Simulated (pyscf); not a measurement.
Thermochemistry of product channels of GaH (SMILES [GaH]) [singlet] + CH₃• (SMILES [CH3]) on the doublet surface, in eV, from CCSD(T)/def2-TZVPP + ΔMP2(QZVPP) energies (ideal gas, 1 atm, RRHO with modes under 100 cm⁻¹ raised to 100, one conformer, R ln 2 for rigid chiral ones). Single points on ωB97X-D3(BJ)/def2-SVP structures (PySCF, gas phase). MP2 and CC: frozen core, UHF for open shells. ΔMP2 is the change of the MP2 total energy from the triple- to the quadruple-zeta basis.

| products | ΔE | ΔH(298 K) | ΔG(298 K) | ΔG(1200 K) |
|---|---|---|---|---|
| :HC–GaH₂ (SMILES [CH][GaH2]) [triplet] + H• (SMILES [H]) | +3.83 | +3.58 | +3.59 | +3.49 |
| [H₃C–GaH]• (SMILES [CH3][GaH]) | -1.68 | -1.55 | -1.19 | -0.13 |
| H₃C–Ga (SMILES [CH3][Ga]) [singlet] + H• (SMILES [H]) | +0.12 | +0.12 | +0.21 | +0.44 |

These are energies of the channels, which say nothing of barriers. The CCSD(T) − MP2 part came from the unnamed code, without density fitting, on the same reference. The frozen core leaves the outer d or s,p core shells of the metals and heavy elements correlated in the MP2 and CC values, and def2-TZVPP describes them poorly, which can shift differences by a few kcal/mol. Elements up to Kr have no core potential and no relativistic terms here.
